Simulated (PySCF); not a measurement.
Gas-phase reaction: BBr₃ + 4 H = 3 HBr + BH

Computed with PySCF and rigid-rotor harmonic-oscillator thermochemistry at 1 bar. † marks an energy on the PBE0/def2-TZVP geometry and frequencies; other levels use their own. CCSD(T) freezes the core. 6-31G* has spherical d functions here. Open shells (unrestricted): H (multiplicity 2); the rest are closed-shell singlets. Br: all electrons, no relativistic terms. CCSD(T) isn't extrapolated to the basis-set limit; its ΔH°(298 K) is -302.7 kJ in def2-SVP and -338.5 kJ in def2-TZVPP. The harmonic model lacks anharmonicity and excited electronic states, which grow with temperature; levels with a mode under 35 cm⁻¹ are left out.

| level | ΔE electronic, kJ | ΔH°(298 K), kJ | ΔS°(298 K), J/K | ΔG°(800 K), kJ |
|---|---|---|---|---|
| BLYP/def2-TZVP† | -381 | -341 | -16 | -317 |
| CCSD(T)/def2-TZVPP† | -379 | -338 | -16 | -315 |
| HF/6-31G* | -196 | -152 | -14 | -130 |
| M06-2X/def2-TZVP† | -335 | -295 | -16 | -272 |
| PBE/def2-SVP | -262 | -223 | -16 | -200 |
| PBE0/def2-QZVP† | -309 | -269 | -16 | -245 |
| ωB97M-V/def2-TZVP† | -353 | -313 | -16 | -289 |
| ωB97X-V/def2-TZVP† | -344 | -304 | -16 | -280 |
ΔH° is lowest at BLYP/def2-TZVP† and highest at HF/6-31G*. No reference value is set beside these.
